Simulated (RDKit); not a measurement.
A run for RDKit: MMFF94 on CH6O2Si (SMILES CO[SiH2]O).

```python
from rdkit import Chem
from rdkit.Chem import AllChem, rdDetermineBonds

blocks = [
'''10

C     1.61704968   -0.05570410   -0.51916815
O     0.27738624    0.26892900   -0.85064180
Si   -1.04709656   -0.25817519   -0.03700066
O    -2.33978631    0.64317994   -0.48675800
H     2.27505384    0.62622453   -1.05747081
H     1.80330426    0.05186186    0.55446366
H     1.85837002   -1.08042895   -0.81626455
H    -1.40144321   -1.64806639   -0.38705930
H    -0.75966940   -0.14564139    1.41664028
H    -2.28316856    1.59782069   -0.39662021
''',
]
mol = None
for b in blocks:
    f = Chem.MolFromXYZBlock(b)
    rdDetermineBonds.DetermineBonds(f, charge=0)
    mol = f if mol is None else Chem.CombineMols(mol, f)
Chem.SanitizeMol(mol)
print(Chem.MolToSmiles(Chem.RemoveHs(mol)))
ff = AllChem.MMFFGetMoleculeForceField(mol, AllChem.MMFFGetMoleculeProperties(mol), nonBondedThresh=100.0, ignoreInterfragInteractions=False)
e = ff.CalcEnergy()
print(f'MMFF94 energy {e:.6f} kcal/mol')
```

Program output:

```
CO[SiH2]O
MMFF94 energy -37.316996 kcal/mol
```

The run finished.

Cost: around 0.020 core-seconds (rough).
